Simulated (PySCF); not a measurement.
Gas-phase reaction: AlH₃.NH₃ + 2 Cl → AlCl₂NH₂ + 4 H

Energies from PySCF (xtb for GFN2), thermal terms from the rigid-rotor harmonic-oscillator model, ideal gas at 1 bar. † marks an energy on the PBE0/def2-TZVP geometry and frequencies; other levels use their own. MP2 freezes the core. 6-31G* has spherical d functions here. Open shells (unrestricted): Cl (multiplicity 2, electronic degeneracy 6), H (multiplicity 2); the rest are closed-shell singlets. GFN2 has no spin-polarisation term. Spin-orbit splitting is ignored; it lowers the true energy and changes the entropy of Cl. B3LYP is the form with VWN-RPA correlation. Adducts (AlH₃.NH₃) have no counterpoise correction, and HF, PBE, BLYP, B3LYP and PBE0 lack dispersion. AlH₃.NH₃, AlCl₂NH₂: computed as isolated molecules; such fragments, hydroxides, amides, oligomers or adducts are transient or little studied in the gas. MP2 isn't extrapolated to the basis-set limit; its ΔH°(298 K) is 124.7 kJ in def2-SVP and 93.3 kJ in def2-TZVPP. The harmonic model lacks anharmonicity and excited electronic states, which grow with temperature; levels with a mode under 35 cm⁻¹ are left out.

| level | ΔE electronic, kJ | ΔH°(298 K), kJ | ΔS°(298 K), J/K | ΔG°(2500 K), kJ |
|---|---|---|---|---|
| B3LYP/6-31G* | 298 | 234 | 176 | -297 |
| B3LYP/def2-TZVP† | 264 | 201 | 175 | -326 |
| GFN2-xTB | 473 | 417 | 169 | -83 |
| M06-2X/def2-TZVP† | 197 | 134 | 175 | -393 |
| MP2/def2-TZVPP† | 157 | 93 | 175 | -434 |
| r2SCAN/def2-TZVP† | 204 | 141 | 175 | -386 |
| LDA/def2-TZVP† | 208 | 144 | 175 | -383 |
| ωB97M-V/def2-TZVP† | 221 | 158 | 175 | -369 |
ΔH° is lowest at MP2/def2-TZVPP† and highest at GFN2-xTB. No reference value is set beside these.
